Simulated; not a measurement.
Species: C2H3NO2, SMILES `O=C=C(N)O` (H–N–C–O torsion -97°, N–C–O–H torsion -65°) (charge 0, multiplicity 1), formula C2H3NO2.

**Question.** How many basis functions does frozen-core CCSD(T)/cc-pVTZ // PBE0-D4/def2-TZVP use, how many core orbitals are frozen, and how many electrons are correlated?

**Answer.** 192 basis functions and 5 frozen orbitals, which leaves 28 correlated electrons. Core time is of the order of minutes.
